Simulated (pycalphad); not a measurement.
Computed with pycalphad from the COST 507 light-alloy database (1999), at 1 atm. No gas phase is included, though pure Mg would boil below 1650 K. The database dates from 1999; later assessments differ in places, in temperatures and in the compounds included. The system is extrapolated from its subsystems; higher-order compounds may be missing. Diffusion is slow at the low end, where real alloys seldom reach equilibrium.

Task: How does the equilibrium phase assembly of Al-1.1Cr-6.3Mg-0.5Mn (at.%) change on cooling from 1650 K to 350 K?

Result: 
```json
[
 {"T (K)": "1096.8", "phases above": "liquid", "phases below": "AL11CR2 + liquid"},
 {"T (K)": "981.7", "phases above": "AL11CR2 + liquid", "phases below": "AL11CR2 + AL13CR2 + liquid"},
 {"T (K)": "981.0", "phases above": "AL11CR2 + AL13CR2 + liquid", "phases below": "AL13CR2 + liquid"},
 {"T (K)": "912.6", "phases above": "AL13CR2 + liquid", "phases below": "AL13CR2 + AL6MN + liquid"},
 {"T (K)": "901.3", "phases above": "AL13CR2 + AL6MN + liquid", "phases below": "AL13CR2 + AL6MN + fcc + liquid"},
 {"T (K)": "829.5", "phases above": "AL13CR2 + AL6MN + fcc + liquid", "phases below": "AL13CR2 + AL6MN + fcc"},
 {"T (K)": "563.0", "phases above": "AL13CR2 + AL6MN + fcc", "phases below": "AL13CR2 + AL6MN + ALMG_BETA + fcc"},
 {"T (K)": "441 ± 1", "phases above": "AL13CR2 + AL6MN + ALMG_BETA + fcc", "phases below": "AL12MN + AL13CR2 + ALMG_BETA + fcc"}
]
```
Changes were sought between steps of 50 K, so a narrower field can be missed.

Database names, with the compositions (at.%) that they take in these runs: AL11CR2: Al 85 Cr 15; AL13CR2: Al 87 Cr 13; AL6MN: Al 86 Mn 14; ALMG_BETA: Al 61 Mg 39; AL12MN: Al 92 Mn 8.
